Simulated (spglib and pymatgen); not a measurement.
Space group Pnma (No. 62); a = 5.5396 Å, b = 7.5499 Å, c = 5.2454 Å, α = β = γ = 90.00°

| atom | site | symmetry | x | y | z |
|---|---|---|---|---|---|
| Y | 4c | .m. | 0.0682 | 0.2500 | 0.4817 |
| Cr | 4a | -1 | 0.0000 | 0.0000 | 0.0000 |
| O | 4c | .m. | 0.0365 | 0.7500 | 0.1079 |
| O | 8d | 1 | 0.3024 | 0.0553 | 0.1928 |

Task: How many optical modes are there at Γ, of which symmetry, and which show in IR and Raman spectra?

Result: Point group mmm, 20 atoms in the primitive cell, 60 modes. Γ = 7Ag + 5B1g + 7B2g + 5B3g + 8Au + 10B1u + 8B2u + 10B3u. Acoustic: B1u + B2u + B3u. IR active: 9B1u + 7B2u + 9B3u. Raman active: 7Ag + 5B1g + 7B2g + 5B3g. Silent: 8Au. (Labels as in phonopy's character tables, standard setting.)

Coordinates from mp-18725 of the Materials Project (computed, not measured). Analysis: spglib and pymatgen, 0.01 Å.
